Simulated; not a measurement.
Potential energy curve for Br2, singlet.

- RKS-PBE = restricted PBE/cc-pVTZ
- UKS-PBE = unrestricted PBE/cc-pVTZ
- UKS-PBE0 = unrestricted PBE0/cc-pVTZ
- MRCISD+Q = FIC MRCISD+Q on CASSCF(14,8)/cc-pVTZ, cores with 3d frozen

Energies relative to the lowest point of each curve near equilibrium, in kcal/mol; the last columns give the difference from MRCISD+Q:

```csv
R / Å,RKS-PBE,UKS-PBE,UKS-PBE0,MRCISD+Q,RKS-PBE − MRCISD+Q,UKS-PBE − MRCISD+Q,UKS-PBE0 − MRCISD+Q
1.72,155.8,155.8,151.1,162.2,-6.4,-6.4,-11.2
1.83,84.0,84.0,79.8,87.7,-3.7,-3.7,-7.8
1.93,44.0,44.0,40.6,46.1,-2.0,-2.0,-5.4
2.01,23.9,23.9,21.2,25.0,-1.2,-1.2,-3.9
2.11,8.9,8.9,7.1,9.4,-0.5,-0.5,-2.3
2.21,1.8,1.8,1.0,1.9,-0.1,-0.1,-0.9
2.28,0.0,0.0,0.0,0.0,0.0,0.0,0.0
2.36,0.2,0.2,1.1,0.1,0.1,0.1,1.0
2.40,1.0,1.0,2.3,0.9,0.2,0.2,1.4
2.50,4.5,4.5,6.8,4.1,0.3,0.3,2.6
2.69,14.1,14.1,18.4,13.1,0.9,0.9,5.2
2.88,24.9,24.7,30.9,22.6,2.4,2.2,8.4
3.02,32.7,31.4,38.3,28.6,4.0,2.8,9.7
3.47,52.6,46.3,48.7,40.4,12.2,5.9,8.3
3.80,62.1,52.6,50.8,43.6,18.5,8.9,7.1
4.08,67.6,55.0,51.4,44.8,22.9,10.3,6.7
4.52,72.9,56.5,51.8,45.4,27.6,11.1,6.5
4.97,75.8,57.0,52.0,45.5,30.3,11.5,6.5
5.54,77.5,57.2,52.1,45.5,32.0,11.7,6.6
6.10,78.2,57.3,52.2,45.5,32.7,11.8,6.7
6.80,78.6,57.3,52.2,45.5,33.1,11.8,6.7
7.94,78.7,57.3,52.2,45.5,33.2,11.9,6.8
9.13,78.7,57.3,52.2,45.4,33.2,11.9,6.8
```

RKS-PBE is furthest from MRCISD+Q at 9.13 (33.2 kcal/mol, above); its mean absolute difference over the points is 12.9 kcal/mol.

UKS-PBE is furthest from MRCISD+Q at 9.13 (11.9 kcal/mol, above); its mean absolute difference over the points is 5.5 kcal/mol.

UKS-PBE0 is furthest from MRCISD+Q at 1.72 (-11.2 kcal/mol, below); its mean absolute difference over the points is 5.6 kcal/mol.

The restricted form behind RKS-PBE keeps the bonding electrons paired and can't separate into open-shell fragments. The unrestricted determinant behind UKS-PBE, UKS-PBE0 is spin-contaminated at 2.88 to 9.13 Å (<S²> up to 1.0, against 0.00 for a pure singlet). The unrestricted solution behind UKS-PBE0 changes between 3.02 and 3.47 Å, which can leave a kink.
